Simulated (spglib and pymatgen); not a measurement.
# HoGa in Cmcm

Space group Cmcm (No. 63); a = 4.301 Å, b = 10.744 Å, c = 4.025 Å, α = β = γ = 90.00°

| atom | site | symmetry | x | y | z |
|---|---|---|---|---|---|
| Ho | 4c | m2m | 0.0000 | 0.1388 | 0.2500 |
| Ga | 4c | m2m | 0.0000 | 0.4245 | 0.2500 |

Do the factor-group analysis of the Γ-point phonons.

Point group mmm, 4 atoms in the primitive cell, 12 modes. Γ = 2Ag + 2B1g + 2B3g + 2B1u + 2B2u + 2B3u. Acoustic: B1u + B2u + B3u. IR active: B1u + B2u + B3u. Raman active: 2Ag + 2B1g + 2B3g. Silent: none. (Labels as in phonopy's character tables, standard setting.)

Can this crystal be polar, piezoelectric or chiral, and how many independent tensor components has it?


| Property | Value |
|---|---|
| Point group | mmm |
| Centre of inversion | yes |
| Chiral (Sohncke) group | no |
| Spontaneous polarisation | forbidden |
| Dielectric tensor | 3 independent; non-zero ε11, ε22, ε33 |
| Piezoelectric tensor | all zero |
| Elastic tensor | 9 independent; non-zero C11, C12, C13, C22, C23, C33, C44, C55, C66 |

(Cartesian frame: a along x, b in the xy plane; Voigt indices.)

Coordinates from mp-1018073 of the Materials Project (computed, not measured). Analysis: spglib and pymatgen, 0.01 Å.
